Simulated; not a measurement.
Molecule: sum formula GeHCl$_{2}$ (charge +1, singlet). 
Structure (B3LYP-D3(BJ)/def2-TZVP minimum search):
```
Ge
H 1 1.5238
Cl 1 2.0601 2 121.05
Cl 1 2.0601 2 121.05 3 180.00
```
Charge +1, spin multiplicity 1.

Basis-set convergence of Hartree-Fock and CCSD(T) correlation energies (hartree) with the program. Valence correlation only, unless marked. No spin-orbit coupling. The frozen core is the preceding noble-gas configuration, with the filled d and f shells of earlier blocks. Non-relativistic.

```tsv
basis	functions	E(HF)	E(corr, CCSD(T))	rough core time
def2-SVPD	100	-2994.17578	-0.40916	under 20 s
def2-TZVPPD	173	___	___	24 s
```

### Question
Fill in the missing entries.

### Answer

- def2-TZVPPD, E(HF): -2994.75251
- def2-TZVPPD, E(corr, CCSD(T)): -0.52798
